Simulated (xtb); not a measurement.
C4H2F3O2 (SMILES O=[C]C=C(O)C(F)(F)F), doublet, at a GFN2-xTB geometry; GFN2-xTB with ALPB(ch2cl2) run with xtb 6.7.1.

The xtb input:
```
$ xtb mol.xyz --gfn 2 --uhf 1 --alpb ch2cl2 --json

# file mol.xyz
11

O      2.64349058    -1.41934264     0.53021331
C      2.03818108    -0.46911334     0.25400270
C      1.43554068     0.66759794    -0.06973338
C      0.05832259     0.89416487    -0.21586261
O     -0.49018688     2.09738615    -0.55354552
C     -0.95007244    -0.18326559    -0.01770384
F     -1.84719490     0.10115254     0.94472978
F     -1.67489048    -0.44138829    -1.12369530
F     -0.36905394    -1.34256093     0.33346838
H      2.10459065     1.50238576    -0.23341734
H      0.19740202     2.76213310    -0.67466811
```

Task: Predict the main parts of the log of this xtb run.

Result: 
```
   ID    Z sym.   atoms
    1    8 O      1, 5
    2    6 C      2-4, 6
    3    9 F      7-9
    4    1 H      10, 11

           -------------------------------------------------
          |                Calculation Setup                |
           -------------------------------------------------

           -------------------------------------------------
          |                 G F N 2 - x T B                 |
           -------------------------------------------------

      * Solvation model:               ALPB
        Solvent                        ch2cl2
        Parameter file                 internal GFN2-xTB/ALPB
        Dielectric constant                8.9300E+00
        Reference state                gsolv [1 M gas/solution]
        Free energy shift                  4.1487E-03 Eh       2.6033E+00 kcal/mol
        Temperature                        2.9815E+02 K
        Density                            1.3300E+00 kg/L
        Solvent mass                       8.4930E+01 g/mol
        Interaction kernel             P16
        Born radius scaling (c1)           1.5691E+00
        Born radii integrator          GBOBC
        Born offset                        0.0000E+00 a0       0.0000E+00 AA
        H-bond correction              false
        Ion screening                  false
        Surface tension                    1.0000E-05 Eh       1.5569E+01 dyn/cm
        Grid points                               230 per atom

          ...................................................
          :                      SETUP                      :
          :.................................................:
          :  # basis functions                  38          :
          :  # atomic orbitals                  38          :
          :  # shells                           20          :
          :  # electrons                        51          :
          :  max. iterations                   250          :
          :  Hamiltonian                  GFN2-xTB          :
          :  restarted?                      false          :
          :  GBSA solvation                   true          :
          :  PC potential                    false          :
          :  electronic temp.          300.0000000     K    :
          :  accuracy                    1.0000000          :
          :  -> integral cutoff          0.2500000E+02      :
          :  -> integral neglect         0.1000000E-07      :
          :  -> SCF convergence          0.1000000E-05 Eh   :
          :  -> wf. convergence          0.1000000E-03 e    :
          :  Broyden damping             0.4000000          :
          :  net charge                          0          :
          :  unpaired electrons                  1          :
          ...................................................

 iter      E             dE          RMSdq      gap      omega  full diag
   1    -31.9937780 -0.319938E+02  0.572E+00    1.64       0.0  T
   2    -32.0512421 -0.574641E-01  0.321E+00    0.71       1.0  T
   3    -32.0537433 -0.250112E-02  0.194E+00    1.41       1.0  T
   4    -32.0642997 -0.105565E-01  0.394E-01    0.86       1.0  T
   5    -32.0658498 -0.155009E-02  0.851E-02    1.01       1.0  T
   6    -32.0658566 -0.675828E-05  0.411E-02    1.00       1.0  T
   7    -32.0658600 -0.339753E-05  0.146E-02    1.00       2.1  T
   8    -32.0658602 -0.164973E-06  0.295E-03    1.00      10.2  T
   9    -32.0658602 -0.117556E-07  0.123E-03    1.00      24.5  T
  10    -32.0658602 -0.182700E-08  0.330E-04    1.00      91.3  T
  11    -32.0658602 -0.117595E-09  0.739E-05    1.00     408.2  T

   *** convergence criteria satisfied after 11 iterations ***

         :::::::::::::::::::::::::::::::::::::::::::::::::::::
         ::                     SUMMARY                     ::
         :::::::::::::::::::::::::::::::::::::::::::::::::::::
         :: total energy             -31.838285032762 Eh    ::
[...]
        27                         -0.2907481              -7.9117 (LUMO)
        28                         -0.1854639              -5.0467
        29                         -0.0121307              -0.3301
        30                          0.0133395               0.3630
        31                          0.0699145               1.9025
        32                          0.0917273               2.4960
        33                          0.1170257               3.1844
        34                          0.1487999               4.0491
        35                          0.1952854               5.3140
        36                          0.3374669               9.1829
        37                          0.4533628              12.3366
        38                          1.0773876              29.3172
      -------------------------------------------------------------
                  HL-Gap            0.0368678 Eh            1.0032 eV
             Fermi-level           -0.3493347 Eh           -9.5059 eV

     #   Z          covCN         q      C6AA      α(0)
     1   8 O        0.856    -0.184    17.804     5.657
     2   6 C        1.845     0.253    25.317     8.128
     3   6 C        2.889    -0.111    30.814     9.101
     4   6 C        2.824     0.069    26.443     8.426
     5   8 O        1.659    -0.368    20.245     6.074
     6   6 C        3.332     0.487    17.324     6.601
     7   9 F        0.791    -0.209    11.331     3.976
     8   9 F        0.791    -0.211    11.344     3.979
     9   9 F        0.791    -0.214    11.379     3.985
    10   1 H        0.925     0.140     1.459     1.889
    11   1 H        0.805     0.348     0.594     1.210

 Mol. C6AA /au·bohr⁶  :       1632.409933
 Mol. C8AA /au·bohr⁸  :      37440.746791
 Mol. α(0) /au        :         59.025838

Wiberg/Mayer (AO) data.
largest (>0.10) Wiberg bond orders for each atom

 ---------------------------------------------------------------------------
     #   Z sym  total        # sym  WBO       # sym  WBO       # sym  WBO
 ---------------------------------------------------------------------------
     1   8 O    2.407 --     2 C    2.091     3 C    0.158
     2   6 C    3.821 --     1 O    2.091     3 C    1.511     4 C    0.125
     3   6 C    3.941 --     2 C    1.511     4 C    1.294    10 H    0.891
                             1 O    0.158
     4   6 C    3.686 --     3 C    1.294     5 O    1.139     6 C    0.968
                             2 C    0.125
     5   8 O    2.146 --     4 C    1.139    11 H    0.860
     6   6 C    3.825 --     4 C    0.968     9 F    0.941     7 F    0.938
                             8 F    0.936
     7   9 F    1.071 --     6 C    0.938
     8   9 F    1.069 --     6 C    0.936
     9   9 F    1.072 --     6 C    0.941
    10   1 H    0.980 --     3 C    0.891
    11   1 H    0.879 --     5 O    0.860
 ---------------------------------------------------------------------------

Topologies differ in total number of bonds
Writing topology from bond orders to xtbtopo.mol

molecular dipole:
                 x           y           z       tot (Debye)
 q only:        1.460       1.508      -0.274
   full:        1.610       1.628      -0.294       5.867
molecular quadrupole (traceless):
                xx          xy          yy          xz          yz          zz
 q only:       -3.204       6.530       4.503      -1.758      -1.052      -1.299
  q+dip:       -3.382       9.189       5.445      -2.377      -1.309      -2.063
   full:       -3.443       9.731       4.890      -2.564      -0.959      -1.447

           -------------------------------------------------
          | TOTAL ENERGY              -31.838285032762 Eh   |
          | GRADIENT NORM               0.011827948022 Eh/α |
          | HOMO-LUMO GAP               1.003223664859 eV   |
           -------------------------------------------------

normal termination of xtb
```
